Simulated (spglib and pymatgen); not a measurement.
```
CELL_PARAMETERS angstrom
      5.83730     0.00000     0.00000
     -2.91865     5.05525     0.00000
      0.00000     0.00000     9.79218
ATOMIC_POSITIONS crystal
  K  0.33333 0.66667 0.06177
  K  0.66667 0.33333 0.93823
  K  0.66667 0.33333 0.56177
  K  0.33333 0.66667 0.43823
  Ag 0.00000 0.00000 0.00000
  Ag 0.00000 0.00000 0.50000
  Ag 0.83431 0.66862 0.25000
  Ag 0.16569 0.33138 0.75000
  Ag 0.16569 0.83431 0.75000
  Ag 0.83431 0.16569 0.25000
  Ag 0.33138 0.16569 0.25000
  Ag 0.66862 0.83431 0.75000
```

Problem. Compute the reciprocal basis b1, b2, b3 (a_i·b_j = 2π δ_ij).

Solution. rows in 1/Å:
```
1.0764  0.6215  0.0000
0.0000  1.2429  0.0000
0.0000  0.0000  0.6417
```

Zone volume 0.8584 Å⁻³.

Problem. Reduce the Γ-centred 6×6×4 Monkhorst–Pack mesh by symmetry and time reversal: how many points are left?

Solution. 21 of 144.

Problem. Give a standard band path and its points in this reciprocal basis.

Solution. Several could match; the one computed here: the path of Hinuma et al. (seekpath, lattice type hP2): Γ–M, M–K, K–Γ, Γ–A, A–L, L–H, H–A, L–M, H–K.

```csv
point,k1,k2,k3
Γ,0.0000,0.0000,0.0000
M,0.5000,0.0000,0.0000
K,0.3333,0.3333,0.0000
A,0.0000,0.0000,0.5000
L,0.5000,0.0000,0.5000
H,0.3333,0.3333,0.5000
```

Structure: Materials Project mp-12735, relaxed with DFT. Worked out with spglib and pymatgen to 0.01 Å.
